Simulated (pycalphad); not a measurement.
An equivalent pycalphad script:

```python
from pycalphad import Database, equilibrium, calculate, variables as v
import numpy as np
db = Database('COST507.tdb')
comps = ['TA', 'AL', 'VA']
phases = ['AL3M_D022', 'AL3TA2_H', 'AL3TA2_L', 'BCC_A2', 'FCC_A1', 'LIQUID', 'SIGMA']
eq = equilibrium(db, comps, phases, {v.X('AL'): 0.029, v.T: np.arange(3050, 499, -50), v.P: 101325, v.N: 1}, output=['HM', 'SM'])
```

CALPHAD calculation (pycalphad, COST 507 light-alloy database (1999)), 1 atm. No gas phase is included, though pure Al would boil below 3050 K. The database dates from 1999; later assessments differ in places, in temperatures and in the compounds included. Amounts are mole fractions of atoms. Kinetics are ignored, which matters at the lower temperatures.

Results at three of the temperatures:

```
T = 2500.00 K, P = 101325 Pa, N = 1 mol of atoms
G = -189911 J/mol, H = 62725 J/mol, S = 101.05 J/(mol K)  (SER reference)
chemical potentials (J/mol): Ta -188591, Al -234137
phase             fraction      x(Ta)      x(Al)
BCC_A2              1.0000     0.9710     0.0290
```

```
T = 1800.00 K, P = 101325 Pa, N = 1 mol of atoms
G = -122697 J/mol, H = 40420 J/mol, S = 90.62 J/(mol K)  (SER reference)
chemical potentials (J/mol): Ta -121303, Al -169388
phase             fraction      x(Ta)      x(Al)
BCC_A2              1.0000     0.9710     0.0290
```

```
T = 500.00 K, P = 101325 Pa, N = 1 mol of atoms
G = -24214 J/mol, H = 2827 J/mol, S = 54.08 J/(mol K)  (SER reference)
chemical potentials (J/mol): Ta -22187, Al -92071
phase             fraction      x(Ta)      x(Al)
BCC_A2              0.8936     0.9993   0.000709
SIGMA               0.1064     0.7333     0.2667
```

Changes of the phase set, refined by bisection:

```
T (K)      phases above    phases below
------  ---------------  --------------
2870.0  BCC_A2 + LIQUID          BCC_A2
1319.2           BCC_A2  BCC_A2 + SIGMA
```

Database names, with the compositions (at.%) that they take in these runs: SIGMA: Ta 73 Al 27. BCC_A2 is bcc.
